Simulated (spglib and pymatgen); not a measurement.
Space group I-43d (No. 220); a = 8.466 Å, b = 8.466 Å, c = 8.466 Å, α = 90.00°, β = 90.00°, γ = 90.00°

```tsv
atom	site	symmetry	x	y	z
Na	16c	.3.	0.0243	0.0243	0.0243
```

### Question
List all atoms of the conventional cell.

### Answer
16 atoms, in fractional coordinates:

```csv
atom,x,y,z
Na,0.0243,0.0243,0.0243
Na,0.0243,0.9757,0.4757
Na,0.2257,0.2743,0.7257
Na,0.2257,0.7257,0.7743
Na,0.2743,0.2743,0.2743
Na,0.2743,0.7257,0.2257
Na,0.4757,0.0243,0.9757
Na,0.4757,0.9757,0.5243
Na,0.5243,0.4757,0.9757
Na,0.5243,0.5243,0.5243
Na,0.7257,0.2257,0.2743
Na,0.7257,0.7743,0.2257
Na,0.7743,0.2257,0.7257
Na,0.7743,0.7743,0.7743
Na,0.9757,0.4757,0.0243
Na,0.9757,0.5243,0.4757
```

The structure is the DFT-relaxed one (GGA, GGA+U or r2SCAN) of Materials Project entry mp-567772. Analysis: spglib and pymatgen, 0.01 Å.
